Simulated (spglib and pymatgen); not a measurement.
Space group C2/m (No. 12); a = 6.6538 Å, b = 8.6400 Å, c = 4.7174 Å, α = γ = 90.00°, β = 102.83°

| atom | site | symmetry | x | y | z |
|---|---|---|---|---|---|
| In | 4g | 2 | 0.0000 | 0.3078 | 0.0000 |
| Si | 4i | m | 0.2200 | 0.0000 | 0.4104 |
| O | 8j | 1 | 0.2345 | 0.1557 | 0.2187 |
| O | 2c | 2/m | 0.5000 | 0.5000 | 0.5000 |
| O | 4i | m | 0.1103 | 0.5000 | 0.2831 |

Q: List all atoms of the conventional cell.

A: 22 atoms, in fractional coordinates:

```csv
atom,x,y,z
In,0.0000,0.3078,0.0000
In,0.0000,0.6922,0.0000
In,0.5000,0.1922,0.0000
In,0.5000,0.8078,0.0000
Si,0.2200,0.0000,0.4104
Si,0.2800,0.5000,0.5896
Si,0.7200,0.5000,0.4104
Si,0.7800,0.0000,0.5896
O,0.2345,0.1557,0.2187
O,0.2345,0.8443,0.2187
O,0.2655,0.3443,0.7813
O,0.2655,0.6557,0.7813
O,0.7345,0.3443,0.2187
O,0.7345,0.6557,0.2187
O,0.7655,0.1557,0.7813
O,0.7655,0.8443,0.7813
O,0.0000,0.0000,0.5000
O,0.5000,0.5000,0.5000
O,0.1103,0.5000,0.2831
O,0.3897,0.0000,0.7169
O,0.6103,0.0000,0.2831
O,0.8897,0.5000,0.7169
```

The structure is the DFT-relaxed one (GGA, GGA+U or r2SCAN) of Materials Project entry mp-2874. Analysis: spglib and pymatgen, 0.01 Å.
